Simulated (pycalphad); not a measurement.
All values are pycalphad results on the COST 507 light-alloy database (1999) (1 atm), not direct measurements. These are 1990s assessments: newer ones move some temperatures and phases. Phase fractions are per mole of atoms. Diffusion is slow at the low end, where real alloys seldom reach equilibrium.

Give the equilibrium state of Fe-10.35Mn (wt.%) at 257 °C.


```
T = 530.00 K, P = 101325 Pa, N = 1 mol of atoms
G = -17140 J/mol, H = 7561 J/mol, S = 46.61 J/(mol K)  (SER reference)
chemical potentials (J/mol): Fe -16533, Mn -22308
phase             fraction      x(Fe)      x(Mn)
BCC_A2              0.8193     0.9662     0.0338
FCC_A1              0.1807     0.5721     0.4279
```

FCC_A1 is fcc; BCC_A2 is bcc.
